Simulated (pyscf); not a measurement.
H₃C–CH₂–GaH–OH (SMILES C[CH2][GaH][OH]) → HO–GaH₂ (SMILES [OH][GaH2]) + H₂C=CH₂ (SMILES C=C) (elimination; singlet surface; C–Ga, C–H broken, Ga–H formed). PySCF, gas phase, ωB97X-D3(BJ)/def2-SVP geometries. Energies in kcal/mol from the reactant's lowest minimum found.

```json
[
 {"level": "ωB97X-D3(BJ)/def2-TZVP", "barrier": "46.7", "reaction energy": "+34.4"},
 {"level": "r²SCAN/def2-TZVP", "barrier": "41.2", "reaction energy": "+32.4"},
 {"level": "PBE0-D3(BJ)/def2-TZVP", "barrier": "44.1", "reaction energy": "+34.8"},
 {"level": "M06-2X/def2-TZVP", "barrier": "44.1", "reaction energy": "+32.8"},
 {"level": "ωB97M-D3(BJ)/def2-TZVP", "barrier": "46.0", "reaction energy": "+30.5"},
 {"level": "HF/def2-TZVP", "barrier": "53.3", "reaction energy": "+23.4"}
]
```

The functionals in the table span 5.5 kcal/mol in this barrier, from r²SCAN to ωB97X-D3(BJ). On the product side the descent ends in a bound adduct, 9.8 kcal/mol under the separated species and 22.1 kcal/mol under the saddle at ωB97X-D3(BJ)/def2-TZVP. At the saddle there is also a short C–Ga contact that neither side keeps. This is the saddle that the search found; another between the same sides may lie lower. Elements up to Kr have no core potential and no relativistic terms here.
